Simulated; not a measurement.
Consider the energy of the reaction as written. Reaction: 2 cell B + 1/2 H2 (gas) → cell A. Negative: the products are lower in energy.

Cell A: a slab of TiN (rock salt, Fm-3m) cut along (100), 21 atoms, square cell of 4.25 Å (18.0 Å²), symmetry P4mm within 0.02 Å, 10.0 Å thick under 15 Å of vacuum, in-plane vectors held at the crystal's; planes from bottom to top: Ti2N2 × 5 | H, its two faces unlike (dipole correction applied); added, foreign or displaced atoms, above the top plane: H bound to 1 N at 1.04 Å; partly filled levels (a metallic host or states in the gap) with PBE; spin state with PBE: no moments, k-point mesh 7×7×1.
```xyz
21
Lattice="4.2469 0.0000 0.0000 0.0000 4.2469 0.0000 0.0000 0.0000 25.5154" Properties=species:S:1:pos:R:3 pbc="T T T"
N      0.0000     2.1234     7.9078
Ti     0.0000     0.0000     8.0751
Ti     2.1234     2.1234     8.0751
N      2.1234     0.0000     7.8956
Ti     0.0000     2.1234    10.0831
N      0.0000     0.0000    10.0831
Ti     2.1234     0.0000    10.0686
N      2.1234     2.1234    10.0831
N      0.0000     2.1234    12.2151
Ti     0.0000     0.0000    12.2193
Ti     2.1234     2.1234    12.2193
N      2.1234     0.0000    12.2066
Ti     0.0000     2.1234    14.2531
N      0.0000     0.0000    14.3248
Ti     2.1234     0.0000    14.3409
N      2.1234     2.1234    14.3248
N      0.0000     2.1234    16.9004
Ti     0.0000     0.0000    16.3452
Ti     2.1234     2.1234    16.3452
N      2.1234     0.0000    16.5446
H      0.0000     2.1234    17.9421
```

Cell B: a slab of TiN (rock salt, Fm-3m) cut along (100), 10 atoms, square cell of 3.00 Å (9.0 Å²), symmetry P4/mmm within 0.02 Å, 8.6 Å thick under 16 Å of vacuum, in-plane vectors held at the crystal's; planes from bottom to top: TiN × 5; all atoms within 0.5 Å of the crystal's sites, in a cell too small to show a reconstruction; partly filled levels (a metallic host or states in the gap) with PBE; spin state with PBE: no moments, k-point mesh 10×10×1.
```
CELL_PARAMETERS angstrom
      3.00299     0.00000     0.00000
      0.00000     3.00299     0.00000
      0.00000     0.00000    24.49374
ATOMIC_POSITIONS crystal
  Ti 0.00000 0.00000 0.33131
  N  0.50000 0.50000 0.32400
  N  0.00000 0.00000 0.41328
  Ti 0.50000 0.50000 0.41311
  Ti 0.00000 0.00000 0.50000
  N  0.50000 0.50000 0.50000
  N  0.00000 0.00000 0.58672
  Ti 0.50000 0.50000 0.58689
  Ti 0.00000 0.00000 0.66869
  N  0.50000 0.50000 0.67600
```

Reference: an isolated H2 molecule (singlet) in a box of 11 × 11 × 13 Å.

Plane-wave PAW calculations with the program, its PAW set soft_1, cutoff 420 eV, 500 eV for r2SCAN. The structures are at rest with PBE, within the held lattices; other levels are single points on them. Neutral cells; Fermi-Dirac smearing of at most 0.05 eV in the solids, energies taken to zero width. The lattices are those relaxed with PBE, so at other levels the solids can be strained, which adds to the spread. Larger cells are relaxed from a start prepared with the learned potential CHGNet till forces fall under 0.03 eV/Å, which some starts already meet. A dispersion term (D3(BJ), or D4 for r2SCAN) was computed beside these levels and is taken off wherever the name lacks it. Space groups of crystals are read within 0.01 Å. Nuclei at rest; no vibrational terms. Cells are local rest points, mostly with their start's symmetry. No correction for cell size. Cell A has symmetry P4mm within 0.02 Å and got no random move, so less symmetric positions, which may lie lower, weren't tried.

Task: Predict the value from r2SCAN.

Result: 0.92 eV, for 2 cell B + 1/2 H2 (gas) → cell A.

Task: What do the other levels give, and how wide is the spread?

Result: 
```
Functional  value (eV)  less r2SCAN
----------  ----------  -----------
PBE               0.79        -0.13
```

The levels shown span 0.13 eV, from PBE (0.79) to r2SCAN (0.92).
